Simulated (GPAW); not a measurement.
Worked example: self-consistent single point of KF (I4mm, 2 atoms in the cell) in GPAW.

Method of the run: PBE, GPAW PAW datasets PBE (gpaw-data 1.0.1) (plane waves; GPAW).

The change in words: lattice scaled by 0.98; kpts: 4 4 4 → 5 5 5. Reference geometry:
```
CELL_PARAMETERS angstrom
      0.00000     2.68838     2.68838
      2.68838     0.00000     2.68838
      2.68838     2.68838     0.00000
ATOMIC_POSITIONS crystal
  K  0.00930 0.00930 0.99070
  F  0.50000 0.50000 0.50000
```

Reference input (self-consistent single point, DFT PBE, plane waves, GPAW PAW datasets PBE (gpaw-data 1.0.1)): mode = pw; ecut = 950 eV; xc = PBE; kpts = 4 4 4; mesh shift (steps) = 0 0 0; occupations.name = fermi-dirac; occupations.width = 0.05 eV; nbands = -4; convergence.density = 1e-05 e/electron; convergence.energy = 1e-05 eV/electron; convergence.bands = -2; symmetry.symmorphic = false. This run's input differs from it in these lines:

```diff
@@ -5,7 +5,7 @@
 atoms = Atoms(['K', 'F'],
-              cell=[[0.000000, 2.688375, 2.688375],
-                    [2.688375, 0.000000, 2.688375],
-                    [2.688375, 2.688375, 0.000000]],
-              positions=[[0.000000, 0.000000, 0.049998],
-                         [2.688375, 2.688375, 2.688375]],
+              cell=[[0.000000, 2.634608, 2.634608],
+                    [2.634608, 0.000000, 2.634608],
+                    [2.634608, 2.634608, 0.000000]],
+              positions=[[-0.000000, -0.000000, 0.048998],
+                         [2.634608, 2.634608, 2.634608]],
               pbc=True)
@@ -14,3 +14,3 @@
             xc='PBE',
-            kpts={'size': (4, 4, 4), 'gamma': True},
+            kpts=(5, 5, 5),
             occupations={'name': 'fermi-dirac', 'width': 0.05},
```

The program printed (abridged):

```
     iter     time        total  log10-change:
                         energy   eigst   dens
iter:   1 --:--:--    -9.166307   +2.17
iter:   2 --:--:--    -8.991174   +1.25  -1.25
iter:   3 --:--:--    -8.487303   +0.61  -1.29
iter:   4 --:--:--    -8.491103   -0.16  -1.46
iter:   5 --:--:--    -8.508082   -0.43  -1.48
   [... 3 lines left out ...]
iter:   9 --:--:--    -8.466366   -1.47  -2.50
iter:  10 --:--:--    -8.465942   -1.78  -2.69
iter:  11 --:--:--    -8.465648   -2.17  -3.05
iter:  12 --:--:--    -8.465648   -2.44  -3.71
iter:  13 --:--:--    -8.465647c  -2.59  -4.07
iter:  14 --:--:--    -8.465649c  -2.85  -4.10
   [... lines left out ...]
iter:  21 --:--:--    -8.465646c  -5.43  -4.70
iter:  22 --:--:--    -8.465646c  -5.76  -4.80
iter:  23 --:--:--    -8.465646c  -6.02  -5.42c
iter:  24 --:--:--    -8.465646c  -6.21  -5.81c
iter:  25 --:--:--    -8.465646c  -6.28  -5.48c
iter:  26 --:--:--    -8.465646c  -6.35  -5.86c
iter:  27 --:--:--    -8.465646c  -6.29  -5.79c
   [... 5 lines left out ...]
iter:  33 --:--:--    -8.465646c  -6.94  -6.25c
iter:  34 --:--:--    -8.465646c  -7.15  -6.29c
iter:  35 --:--:--    -8.465646c  -7.21  -6.41c
iter:  36 --:--:--    -8.465646c  -7.39  -6.53c
iter:  37 --:--:--    -8.465646c  -7.79c -6.88c
Converged after 37 iterations.

Dipole moment: (0.000000, 0.000000, -0.983297) |e|*Ang

Energy contributions relative to reference atoms: (reference = -19096.334004)

Kinetic:         +7.273792
Potential:       -5.417168
External:        +0.000000
XC:              -9.660019
Entropy (-ST):   -0.000000
Local:           -0.662250
SIC:             +0.000000
--------------------------
Free energy:     -8.465646
Extrapolated:    -8.465646

Showing only first 2 kpts
 Kpt  Band  Eigenvalues  Occupancy
  0     6     -0.13129    2.00000
  0     7     -0.13008    2.00000
  0     8      6.27774    0.00000
  0     9     10.64288    0.00000

  1     6     -0.16828    2.00000
  1     7     -0.16557    2.00000
  1     8      7.56459    0.00000
  1     9      9.49713    0.00000

Fermi level: 1.61105

Gap: 6.408 eV
Transition (v -> c):
  (s=0, k=0, n=7, [0.00, 0.00, 0.00]) -> (s=0, k=0, n=8, [0.00, 0.00, 0.00])
No difference between direct/indirect transitions
Energy (eV): -8.465646

Forces in eV/Ang:
  0 K     0.00000    0.00000   -0.09667
  1 F     0.00000    0.00000    0.09667

Stress tensor:
    -0.014271     0.000000     0.000000
     0.000000    -0.014271     0.000000
     0.000000     0.000000    -0.015218
Stress (GPa, Voigt): [-2.2865 -2.2865 -2.4382  0.      0.      0.    ]
```

The run converged in 37 iterations. GPAW prints stress with tension positive. Against the reference run the free energy goes up by 13.3 meV/atom, the largest force goes from 0.074 to 0.097 eV/Å and the gap on the mesh goes from 6.086 to 6.408 eV.

At such cutoffs GPAW's stress carries a finite-basis (Pulay) error, which enters relaxed cells too; its log prints stress with tension positive.

The starting cell has typed, rounded lattice constants, without a prior relaxation at this level. Its lattice was rescaled by up to half a per cent. One atom was moved a little off its site on purpose. For this run, on top of that: lattice scaled by 0.98.

Cost on one core of a shared machine: roughly 40 s.
